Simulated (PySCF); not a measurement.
Gas-phase reaction: 3 Br₂ + 2 AlClF₂ → 2 AlBr₃ + Cl₂ + 4 F

Computed with PySCF and rigid-rotor harmonic-oscillator thermochemistry at 1 bar. 'Table' is the NASA 1993 thermochemical table (part measured, part estimated). After a fit of one offset per element over all species, the range-separated, M06-2X, PBE0/def2-QZVP and CCSD(T)/def2-TZVPP enthalpies, where run, lie to one side of the table for AlBr₃ (-15 kJ/mol): a fault of the table's entry, another state or a shared error of the levels is possible; this was not checked at source. † marks an energy on the PBE0/def2-TZVP geometry and frequencies. Open shells (unrestricted): F (multiplicity 2); the rest are closed-shell singlets. Spin-orbit splitting is ignored; it lowers the true energy and changes the entropy of F. Br: all electrons, no relativistic terms. The table's entry may be an old estimate for AlClF₂, AlBr₃ (not checked at source).

HF/def2-TZVP† gives ΔH°(298 K) = 833.2 kJ.

Task: What does BLYP/def2-TZVP† give, and where does the table lie?

Result: BLYP/def2-TZVP†: 1452.8 kJ. Table: 1402.2 kJ.
